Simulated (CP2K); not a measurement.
Consider acetylacetaldehyde at its PBE geometry (Å).

```xyz
12

C     1.5858   -0.0172    0.3722
C     0.5237    0.7197   -0.3994
O     0.6574    1.8767   -0.7803
C    -0.7762   -0.0252   -0.6999
C    -1.6220   -0.4068    0.5023
O    -1.2393   -0.4709    1.6579
H     1.1820   -0.2811    1.3613
H     2.4805    0.6046    0.4755
H     1.8385   -0.9642   -0.1284
H    -0.5562   -0.9720   -1.2266
H    -1.3899    0.5801   -1.3823
H    -2.6843   -0.6440    0.2478
```

Method: CP2K XAS_TDP, all-electron GAPW, PBEh(45%), aug-cc-pVDZ, TDA, GW2X-corrected core level, no relativity.

Q: Where do the C K-edge lines lie, and how strong are they?

Leading lines: C1 291.25 eV, C2 288.56 eV, C4 290.70 eV and C5 288.59 eV. The leading line of an atom is its first one with 35 % of the strongest within 2.5 eV of its lowest line over the strength cut. Core ionisation energies at this level: C2 295.53, C4 293.03, C1 292.55 and C5 296.12 eV.

The first six lines of each atom with a strength over 0.0015:

```
                      atom  energy (eV)  states  strength, one atom  above the computed threshold
  C1 (bonded to C and 3 H)       290.08       1              0.0033                              
                                 290.51       1              0.0046                              
                                 291.25       1              0.0172                              
                                 291.59       1              0.0041                              
                                 291.65       1              0.0173                              
                                 292.05       1              0.0036                              
  C2 (bonded to 2 C and O)       288.56       1              0.0697                              
                                 292.70       1              0.0020                              
                                 294.75       1              0.0016                              
                                 294.92       1              0.0015                              
                                 295.08       1              0.0060                              
                                 295.36       1              0.0047                              
C4 (bonded to 2 C and 2 H)       289.45       1              0.0022                              
                                 290.70       1              0.0120                              
                                 291.10       1              0.0250                              
                                 292.03       1              0.0043                              
                                 292.42       1              0.0102                              
                                 292.86       1              0.0044                              
 C5 (bonded to C, O and H)       288.59       1              0.0687                              
                                 293.31       1              0.0058                              
                                 293.96       1              0.0199                              
                                 295.19       1              0.0024                              
                                 295.29       1              0.0016                              
                                 296.09       1              0.0031
```

Lines are vertical, at one geometry, with no vibrational structure. GW2X ionisation energies and lines can be off by 1 to 2 eV either way, and a good line position may hide errors that cancel. These values hold no scalar relativity, about 0.1 eV for C 1s. Rydberg lines, and the discretised continuum above threshold, depend on the basis and the box.

Cost of the run (CP2K, core-level spectrum, PBEh(45%), all-electron, C4H6O2, 12 atoms, basis aug-cc-pVDZ): 68 s of wall time on 2 threads of Arm Neoverse V2, shared host.

[Banner, clock and machine lines of the logs are left out without a mark of their own.]

[Logs are printed without paths, hosts, clocks, repeated set-up lines and the standing remarks that a program may print on its own settings, such as how far it seeks lower states.]

[Hosts, paths, dates, database ids (printed as entryN), source tags and the programs' standing remarks are cut or masked in the printed files.]
